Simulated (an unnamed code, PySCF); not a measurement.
The pair A = PH3 (SMILES P) (first 4 atoms), B = CH6Si (SMILES C[SiH3]); geometry from B3LYP-D3(BJ)/def2-TZVP.
(charge 0, multiplicity 1):
```xyz
12

P      0.0667    -0.7653     0.7671
H      1.4735    -0.9181     0.6830
H     -0.1426    -2.0926     1.2171
H     -0.1444    -1.0937    -0.5971
C     -0.2616     1.5723     4.1164
Si     0.0120    -0.2324     4.5397
H     -0.4680     1.6849     3.0513
H      0.6210     2.1669     4.3593
H     -1.1069     1.9786     4.6748
H     -1.1827    -1.0445     4.2051
H      0.2927    -0.3950     5.9882
H      1.1670    -0.7822     3.7869
```

Rows in 6-31G* carry no dispersion term and start afresh at each structure (6-31G* with six Cartesian d functions).

Codes used: unnamed code (Gaussian orbitals); PySCF for 6-31G* rows. Values without a source in brackets are computed.

Total energies (hartree), monomers frozen at their geometry in the pair:

| structure | HF/aug-cc-pV(D+d)Z | B3LYP/6-31G* | B3LYP/def2-TZVPPD |
|---|---|---|---|
| AB | -672.7772974 | -674.3506127 | -674.4394226 |
| A in the pair's basis | -342.4777438 | -343.1404685 | -343.1778649 |
| B in the pair's basis | -330.3010598 | -331.2109423 | -331.2622946 |
| A | -342.4775720 | -343.1402242 | -343.1777753 |
| B | -330.3008437 | -331.2107053 | -331.2622563 |

Task: Work out the interaction energy without and with the counterpoise correction, and the superposition error, for each level.

Result: 
E(AB) − E(A) − E(B), times 627.509 kcal/mol, with the monomers in their own basis and then in the pair's basis:
- HF/aug-cc-pV(D+d)Z: 0.70 uncorrected, 0.95 corrected; the monomers gain 0.24 kcal/mol from borrowed functions
- B3LYP/6-31G*: 0.20 uncorrected, 0.50 corrected; the monomers gain 0.30 kcal/mol from borrowed functions
- B3LYP/def2-TZVPPD: 0.38 uncorrected, 0.46 corrected; the monomers gain 0.08 kcal/mol from borrowed functions

The unnamed code is a first-principles code.
